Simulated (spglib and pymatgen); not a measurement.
# LuSnPd structure problem

The cell below is in an arbitrary setting: basis, origin, orientation and order of atoms are not standard.

```yaml
crystal:
  lattice:
    - [-11.26046, 6.50123, 3.82859]
    - [7.50697, 0.00000, 3.82859]
    - [7.50697, 0.00000, 0.00000]
  atoms:
    - { symbol: Lu, position: [0.08004, 0.62698, 0.10590] }
    - { symbol: Lu, position: [0.67828, 0.02874, 0.70414] }
    - { symbol: Lu, position: [0.48180, 0.22522, 0.71294] }
    - { symbol: Pd, position: [0.08004, 0.62698, 0.50766] }
    - { symbol: Pd, position: [0.41338, 0.79365, 0.34100] }
    - { symbol: Pd, position: [0.74671, 0.46031, 0.67433] }
    - { symbol: Sn, position: [0.81543, 0.39159, 0.21383] }
    - { symbol: Sn, position: [0.34465, 0.86237, 0.53688] }
    - { symbol: Sn, position: [0.08004, 0.12698, 0.27227] }
```

Task: Reduce this cell to its standard setting and name the space group.

Result: Hexagonal, point group -6m2, Pearson symbol hP9; the primitive cell holds 9 atoms. Sites, in one of the equivalent choices of origin:

Space group P-62m (No. 189); a = b = 7.5070 Å, c = 3.8286 Å, α = β = 90.00°, γ = 120.00°

```tsv
atom	site	symmetry	x	y	z
Lu	3g	m2m	0.4018	0.4018	0.5000
Sn	3f	m2m	0.0000	0.2646	0.0000
Pd	2c	-6..	0.3333	0.6667	0.0000
Pd	1b	-62m	0.0000	0.0000	0.5000
```

The structure is the DFT-relaxed one (GGA, GGA+U or r2SCAN) of Materials Project entry mp-1080768. (spglib and pymatgen; tolerance 0.01 Å.)
